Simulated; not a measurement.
# TiWCN (TiC-WN rocksalt ordered along 001): lattice stability ahead of a resistivity run, part 2 of 2

Question: is the lattice of TiWCN (TiC-WN rocksalt ordered along 001) stable, and if so, what are its coupling constant and resistivity?

DFT PBE, scalar-relativistic, plane waves, PAW.

So far. Step 2 (Relaxing cell and atoms): The largest force is now zero by symmetry and the largest stress component 0.038 GPa. Step 3 (Tight relaxation): The largest force is now zero by symmetry and the largest stress component 0.0054 GPa, small enough for phonons. The relaxed cell has a = 3.059, c = 4.305 Å (conventional setting).

The structure was built from a prototype and need not be the compound's stable phase.

### Step 4. Phonons: q 2×2×2, k 6×6×4

Before any scattering is computed, the phonons show whether the structure is a minimum.

Input file input.yaml:

```yaml
crystal:
  lattice:
    - [2.1631524131, 2.1631524131, 0.0]
    - [-2.1631524131, 2.1631524131, 0.0]
    - [0.0, 0.0, 4.3054016224]
  atoms:
    - { symbol: Ti, position: [0.0, 0.0, 0.0] }
    - { symbol: C, position: [0.5, 0.5, 0.0] }
    - { symbol: W, position: [0.5, 0.5, 0.5] }
    - { symbol: "N", position: [0.0, 0.0, 0.5] }
kpoints:
  mp_grid: { grid: [6, 6, 4] }
hamiltonian:
  xc: pbe
scf:
  occupations: { method: methfessel_paxton, width: 0.2 }
output:
  eigenvalues: true
phonons:
  method: dfpt
  qmesh: [2, 2, 2]
  temperatures: { t_max: 1000, t_step: 50 }
  qpath:
    path:
      - [[0.0, 0.0, 0.0], [0.0, 0.5, 0.0], [0.5, 0.5, 0.0], [0.0, 0.0, 0.0], [0.0, 0.0, 0.5], [0.0, 0.5, 0.5], [0.5, 0.5, 0.5], [0.0, 0.0, 0.5]]
      - [[0.0, 0.5, 0.0], [0.0, 0.5, 0.5]]
      - [[0.5, 0.5, 0.0], [0.5, 0.5, 0.5]]
    npoints: 10
```

On the command line:

```console
$ dft run input.yaml --threads 4 --pin off --max-ram 16384MiB --backend cpu --events-out ev --progress --plain --runs-dir out
```

Numbers of over 12 decimals in the logs are rounded to 6 here.

Log:

```text
[...]
Crystal: 4 atoms, lattice volume = 40.292 Å³
Basis set: ecut = 420 eV, 791 PW (Γ), exchange–correlation on 48×48×60 points (8 copies of the dense FFT grid, shifted against one another)
Bands: 22, of which v1, the nominal top of the filled ones, is band 18 counted from 1 (17 counted from 0)
Symmetry: 16 space group operations
k-points: 30 of 144
[...]
SCF iter   1: F=—  HF=-13521.599800 eV  |F-HF|=—  |Δ(HF+E_count)|=         —  Δρ=1.18e-2  dr2=1.32e-1  ethr=1.77e-3  ⟨swp⟩=5.1  Hψ=6133  notcnv=0
[...]
SCF iter   9: F=-13521.585265 eV  HF=-13521.585265 eV  |F-HF|=1.82e-12  |Δ(HF+E_count)|=  1.82e-12  S|Δr|=    0.00e0  Δρ=9.48e-8  dr2=5.93e-12  ethr=1.00e-12  ⟨swp⟩=8.7  Hψ=3275  notcnv=0
SCF 1 converged in 9 iterations: F = -13521.585265 eV  dr2 = 5.93e-12
[...]
phonons: the bands overlap, so this run is a metal and interpolates without the dipole-dipole term. If the crystal is really an insulator or semiconductor, its LO-TO splitting is missing
NSCF: frozen V_eff on 30 k-points
[...]
DFPT response loops at q = (0, 0, 0) (fractional): preconditioner auto → Kerker (q_TF=auto, 2.665 Å⁻¹) (partly filled bands, converged f_vac=0.000); β = 1.00, the filter's whole step (`scf.mixing.beta` (0.50) is not read by the response loops under this deck's `scf.mixing.preconditioner`; to damp them name `kerker` or `kerker_dos`, under which they read `scf.mixing.beta`, and type it under 1.00, their step now; both keys bind the ground state too); Broyden in place of MSR1
[...]
SCF converged after 9 iterations
Stability not checked: this state was not tested for a lower state beside it, because cold or Methfessel-Paxton smearing, or corrected tetrahedra, fill the levels in a way that the test cannot read (fill_not_monotonic; see scf.lower_state_search)
Free energy (F): -13521.585265 eV
[...]
Internal energy: -13521.579645 eV  (E = F + TS)
E sigma→0 (E₀):  -13521.583860 eV
Entropy (-TS):   -0.005621 eV (-1.405 meV/atom)
Fermi energy:    19.397858 eV
[...]
--- Band table (eV; the first three rows and the last of 30) ---
  k-point 0: bands = [... 14 lower, 17.7833, 17.7833, 18.1779, 18.4721, 19.0470, 19.0470, 19.1251, 19.4865, ... 4 higher]
  k-point 1: bands = [... 14 lower, 15.2091, 17.1139, 17.1139, 18.0799, 19.2508, 20.1486, 20.1486, 20.8453, ... 4 higher]
  k-point 2: bands = [... 14 lower, 15.0604, 16.7374, 16.7374, 17.6665, 19.4089, 20.6427, 21.0893, 21.0893, ... 4 higher]
  k-point 29: bands = [... 14 lower, 13.8778, 13.8778, 20.0453, 20.0453, 20.7763, 20.7763, 21.7463, 22.0138, ... 4 higher]
--- Phonons (Γ-DFPT): 8 representative perturbations + reference (Σ response iterations 24) ---
  ASR residual: 4.632e-4 → 0.000e0 eV/Å²; symmetrization residual: 3.129e-6 eV/Å²
  ASR residual per site (eV/Å²): 4.63e-4 4.57e-5 6.76e-5 1.32e-4
  Γ frequencies (cm⁻¹): 0.00 0.00 0.00 161.97 161.97 208.67 412.54 412.57 412.57 576.97 579.59 579.59
--- Phonons (arbitrary-q DFPT): 6 irreducible q on the 2×2×2 mesh ---
  q = [0.0000, 0.0000, 0.0000] (star 1, of the zone-centre solve; hermiticity 4.36e-7, symmetrization 3.72e-14): -0.00 0.00 0.00 161.97 161.97 208.67 412.54 412.57 412.57 576.97 579.59 579.59
  q = [0.0000, 0.0000, -0.5000] (star 1, 8 solved perturbations in 276 linear systems a pass and spin channel, the states on 39 of 144 k-point pairs; hermiticity 3.61e-7, symmetrization 1.04e-13): 102.26 102.26 143.56 175.79 175.79 270.12 413.04 413.04 559.23 559.23 562.07 687.72
[...]
sum rule: each row above includes the acoustic sum rule's correction from the zone centre's row sums; it moved no ω² by more than (1.62 cm⁻¹)²
  mesh force constants: q→R imaginary residual 6.43e-18; ASR residual 4.632e-4 → 0.000e0 eV/Å²; symmetrization residual 8.882e-15 eV/Å²
  interpolated dispersion: 93 rows × 12 modes
  density of states and harmonic sums: on the 20×20×14 q-mesh, interpolated from the force constants of a 2×2×2 supercell (no non-analytic term)
  largest difference from the sums on the solved wave vectors: F 4.50e-2 eV, S 7.19e-5 and C_V 2.83e-5 eV/K
  zero-point energy: 0.259189 eV/cell   skipped modes (ω ≤ 0): 600, of them read as no rigid motion or as one in doubt: 597 (1.184e0 modes/cell left out, lowest -375.09 cm⁻¹)   left out of the sums: 9.87e-2 of the cell's modes: C_V's classical limit lies that fraction below 3 k_B per atom; for a crystal, a wire or a layer, F and S can be off by more, and a phonons.interpolated_qmesh denser along its periods is the remedy for the sampling
```

Wall time 44 s (4 threads of Arm Neoverse V2, shared host); peak memory 0.54 GiB.

The column dr2 measures how far the density is from self-consistency, as an energy; F and HF (Harris–Foulkes) agree once it is small.

Numbers from this step:

- share of imaginary modes in the plain interpolation between solved wavevectors: 0.0982
- highest frequency, solved or plainly interpolated: 688.1 cm⁻¹

Solved on the 2×2×2 mesh alone; all other wavevectors are interpolated. Phonon branches along the path, in cm⁻¹:

```csv
point,branch 1,branch 2,branch 3,branch 4,branch 9,branch 10,branch 11,branch 12
Γ,0,0,0,162,413,577,580,580
halfway,80,90,120,184,499,579,587,603
X,91,131,146,199,580,581,591,623
halfway,-240,-229,127,206,492,568,602,617
M,-373,-373,123,194,478,556,611,611
halfway,-175,-119,110,210,502,574,590,612
Γ,0,0,0,162,413,577,580,580
halfway,72,72,116,169,491,570,570,634
Z,102,102,144,176,559,559,562,688
halfway,94,114,120,187,539,560,606,686
R,72,99,112,162,571,572,650,688
halfway,-244,-237,97,185,535,582,625,659
A,-375,-375,97,208,551,599,599,632
halfway,-177,-128,109,204,534,589,600,673
Z,102,102,144,176,559,559,562,688
jump to X,91,131,146,199,580,581,591,623
halfway,82,119,131,195,574,577,636,640
R,72,99,112,162,571,572,650,688
jump to M,-373,-373,123,194,478,556,611,611
halfway,-374,-374,114,205,514,595,605,605
A,-375,-375,97,208,551,599,599,632
```

Lowest modes at the softest wavevector of the mesh. Modes at q = (0.500, 0.500, 0.500), with each element's share of the kinetic energy (negative means imaginary):

```csv
mode,frequency (cm⁻¹),Ti %,C %,W %,N %
1,-375.1,0,0,71,29
2,-375.1,0,0,71,29
3,97.1,0,0,100,0
4,208.2,100,0,0,0
5,279.7,95,5,0,0
6,279.7,95,5,0,0
```

Displacements in mode 1 (-375.1 cm⁻¹), the largest set to 1, in the home cell:
```
Ti1  0.00  0.00  0.00
C2   0.00  0.00  0.00
W3   0.44  0.04  0.00
N4  -1.00  0.09  0.00
```

Displacements in mode 3 (97.1 cm⁻¹), the largest set to 1, in the home cell:
```
Ti1  0.00  0.00  0.00
C2   0.00  0.00  0.00
W3   0.00  0.00 -1.00
N4   0.00  0.00  0.00
```

Among the solved wavevectors the lowest mode, translations apart, is -375 cm⁻¹, imaginary.

### Step 5. Phonons: q 2×2×2, k 8×8×6

An imaginary mode on so few k-points may come from the sampling, so the phonons are repeated with another k mesh.

Edit input.yaml of step 4 so:

```diff
@@ -11,3 +11,3 @@
 kpoints:
-  mp_grid: { grid: [6, 6, 4] }
+  mp_grid: { grid: [8, 8, 6] }
 hamiltonian:
```

The mesh is denser.

Log:

```text
[...]
Crystal: 4 atoms, lattice volume = 40.292 Å³
Basis set: ecut = 420 eV, 791 PW (Γ), exchange–correlation on 48×48×60 points (8 copies of the dense FFT grid, shifted against one another)
Bands: 22, of which v1, the nominal top of the filled ones, is band 18 counted from 1 (17 counted from 0)
Symmetry: 16 space group operations
k-points: 60 of 384
[...]
SCF iter   1: F=—  HF=-13521.591980 eV  |F-HF|=—  |Δ(HF+E_count)|=         —  Δρ=1.11e-2  dr2=1.14e-1  ethr=1.77e-3  ⟨swp⟩=5.0  Hψ=12214  notcnv=0
[...]
SCF iter   9: F=-13521.577921 eV  HF=-13521.577921 eV  |F-HF|=5.46e-12  |Δ(HF+E_count)|=    0.00e0  S|Δr|=    0.00e0  Δρ=7.30e-8  dr2=3.48e-12  ethr=1.00e-12  ⟨swp⟩=9.1  Hψ=6613  notcnv=0
SCF 1 converged in 9 iterations: F = -13521.577921 eV  dr2 = 3.48e-12
[...]
SCF converged after 9 iterations
[...]
Free energy (F): -13521.577921 eV
[...]
Internal energy: -13521.575702 eV  (E = F + TS)
E sigma→0 (E₀):  -13521.577366 eV
Entropy (-TS):   -0.002220 eV (-0.555 meV/atom)
Fermi energy:    19.415845 eV
Step filling:    the computed levels leave a gap of 0.0129 eV = 0.1 smearing widths at the electron count; against every level under it full and every level over it empty, smearing changes F+E_penalty+E_count by -3.817 meV and its σ→0 estimate by -3.262 meV
[...]
--- Band table (eV; the first three rows and the last of 60) ---
  k-point 0: bands = [... 14 lower, 17.7911, 17.7911, 18.1733, 18.4792, 19.0373, 19.0373, 19.1173, 19.5017, ... 4 higher]
  k-point 1: bands = [... 14 lower, 16.3223, 17.3769, 17.3769, 18.2850, 19.1765, 19.6603, 19.6603, 20.8600, ... 4 higher]
  k-point 2: bands = [... 14 lower, 15.1278, 16.9072, 16.9072, 17.8859, 19.3137, 20.6215, 20.6215, 20.7622, ... 4 higher]
  k-point 59: bands = [... 14 lower, 13.8765, 13.8765, 20.0622, 20.0622, 20.7718, 20.7718, 21.7329, 22.0302, ... 4 higher]
[...]
ASR residual: 4.493e-4 → 0.000e0 eV/Å²; symmetrization residual: 3.255e-6 eV/Å²
  ASR residual per site (eV/Å²): 4.49e-4 2.46e-5 6.32e-5 1.52e-4
[...]
--- Phonons (arbitrary-q DFPT): 6 irreducible q on the 2×2×2 mesh ---
[...]
interpolated dispersion: 93 rows × 12 modes
[...]
```

The job ended after 85 s (4 threads; peak memory 0.72 GiB; 5.4 min of CPU time).

This step gave:

```
share of imaginary modes in the plain interpolation between solved wavevectors : 0.1278
highest frequency, solved or plainly interpolated                              : 692.8 cm⁻¹
```

Solved on the 2×2×2 mesh alone; all other wavevectors are interpolated. The phonon branches at the labelled points (cm⁻¹):

```csv
point,branch 1,branch 2,branch 3,branch 4,branch 9,branch 10,branch 11,branch 12
Γ,0,0,0,161,426,570,576,576
halfway,-75,79,91,187,472,572,574,611
X,-138,79,128,213,561,562,578,643
halfway,-223,-198,122,204,461,572,586,625
M,-322,-322,116,190,462,565,608,608
halfway,-167,-126,108,203,468,573,585,610
Γ,0,0,0,161,426,570,576,576
halfway,72,72,110,168,489,566,566,632
Z,103,103,129,174,546,556,556,693
halfway,-79,86,103,179,533,557,600,686
R,-159,46,68,169,561,575,643,680
halfway,-228,-204,98,204,532,579,619,648
A,-323,-323,121,233,542,596,596,615
halfway,-169,-132,101,210,531,583,597,667
Z,103,103,129,174,546,556,556,693
jump to X,-138,79,128,213,561,562,578,643
halfway,-149,65,107,194,561,569,632,643
R,-159,46,68,169,561,575,643,680
jump to M,-322,-322,116,190,462,565,608,608
halfway,-322,-322,120,216,502,590,602,602
A,-323,-323,121,233,542,596,596,615
```

Lowest modes at the softest wavevector of the mesh. The modes at q = (0.500, 0.500, 0.500) (shares of kinetic energy by element, %) (negative means imaginary):

```csv
mode,frequency (cm⁻¹),Ti %,C %,W %,N %
1,-323.4,0,0,68,32
2,-323.4,0,0,68,32
3,120.8,0,0,100,0
4,233.4,100,0,0,0
5,281.6,95,5,0,0
6,281.6,95,5,0,0
```

Displacements in mode 2 (-323.4 cm⁻¹), the largest set to 1, in the home cell:
```
Ti1  0.00  0.00  0.00
C2   0.00  0.00  0.00
W3   0.40  0.00  0.00
N4  -1.00  0.00  0.00
```

Displacements in mode 6 (281.6 cm⁻¹), the largest set to 1, in the home cell:
```
Ti1  1.00  0.00  0.00
C2  -0.47  0.00  0.00
W3   0.00  0.00  0.00
N4   0.00  0.00  0.00
```

The modes has structure finer than the step of the table below, so its rows give means over 50 cm⁻¹, whole bins alone (the curve runs from -331 to 722 cm⁻¹). Peaks (cm⁻¹: height): C 576.2: 0.0406; N 463.7: 0.0270; Ti 205.5: 0.0438, 285.0: 0.0236; W -151.9: 0.00912, 112.9: 0.0303.

Phonopy on the run's constants, 19x19x13 mesh, Gaussian sigma 7.5 cm⁻¹. Modes against wavenumber; means over each step; values in 1/cm⁻¹/cell:

```csv
wavenumber (cm⁻¹),C,N,Ti,W
-300,0,7.6e-4,0,0.00217
-250,0,6.7e-4,0,0.00340
-200,0,4.8e-4,0,0.00515
-150,0,3.0e-4,3.4e-6,0.00799
-100,0,1.5e-4,1.4e-5,0.00541
-50,8.8e-6,7.0e-5,2.8e-5,0.00344
0,9.2e-6,2.2e-5,3.4e-5,9.4e-4
50,4.8e-5,9.5e-5,2.0e-4,0.00605
100,2.4e-4,1.2e-4,3.8e-4,0.0198
150,2.4e-4,8.0e-6,0.00195,0.00199
200,8.2e-4,9.3e-4,0.0286,6.5e-4
250,4.9e-4,4.1e-5,0.0137,3.6e-5
300,2.8e-4,6.6e-6,0.0121,6.6e-6
350,4.6e-6,7.1e-4,5.5e-5,2.2e-4
400,8.3e-5,0.00686,7.6e-5,0.00105
450,4.8e-4,0.0196,8.1e-4,9.6e-4
500,5.5e-4,0.0197,3.0e-4,3.7e-4
550,0.0125,0.00825,6.0e-4,9.7e-5
600,0.0307,9.3e-4,0.00109,1.6e-4
650,0.0119,2.6e-4,7.9e-5,2.9e-5
```

No LO-TO term; unit eigenvectors of the mass-weighted matrix. The modes at Γ (shares of kinetic energy by element, %):

```csv
mode,frequency (cm⁻¹),symmetry,Ti %,C %,W %,N %
1,0.0,unnamed,19,5,71,5
2,0.0,unnamed,19,5,71,5
3,0.0,unnamed,19,5,71,5
4,160.8,Eu,64,10,25,0
5,160.8,Eu,64,10,25,0
6,189.5,A2u,69,0,24,7
7,377.5,Eu,5,2,3,90
8,377.5,Eu,5,2,3,90
9,425.6,A2u,12,13,2,73
10,570.0,A2u,0,82,2,15
11,575.5,Eu,12,83,0,4
12,575.5,Eu,12,83,0,4
```

Displacements in mode 4 (160.8 cm⁻¹), the largest set to 1:
```
Ti1  1.00 -0.13  0.00
C2   0.80 -0.10  0.00
W3  -0.32  0.04  0.00
N4   0.10 -0.01  0.00
```

Displacements in mode 9 (425.6 cm⁻¹), the largest set to 1:
```
Ti1  0.00  0.00 -0.22
C2   0.00  0.00  0.45
W3   0.00  0.00 -0.05
N4   0.00  0.00  1.00
```

Among the solved wavevectors the lowest mode, translations apart, is -323 cm⁻¹, imaginary.

### Step 6. Results

```json
{
 "phonon run of the rows without a label of their own": "PBE, q 2×2×2, k 8×8×6",
 "softest mode on the q mesh": "-323 cm⁻¹ at q = (0.5, 0.5, 0.5)",
 "highest frequency, solved or plainly interpolated": "693 cm⁻¹"
}
```

What this shows: The lattice is dynamically unstable at this level: a mode at q = (0.5, 0.5, 0.5) is imaginary, 323i cm⁻¹, so no harmonic coupling constant or resistivity is defined for this structure. These meshes are coarse, and single modes of a metal can move by tens of cm⁻¹ with the k mesh. Spin–orbit coupling, left out here, matters for W. The phonon runs are not spin-polarised. The structure was built by hand as an ordered model, and its stability against other phases was not tested.

[Logs are printed without paths, hosts, clocks, repeated set-up lines and the standing remarks that a program may print on its own settings, such as how far it seeks lower states.]

[Hosts, paths, dates, database ids (printed as entryN), source tags and the programs' standing remarks are cut or masked in the printed files.]
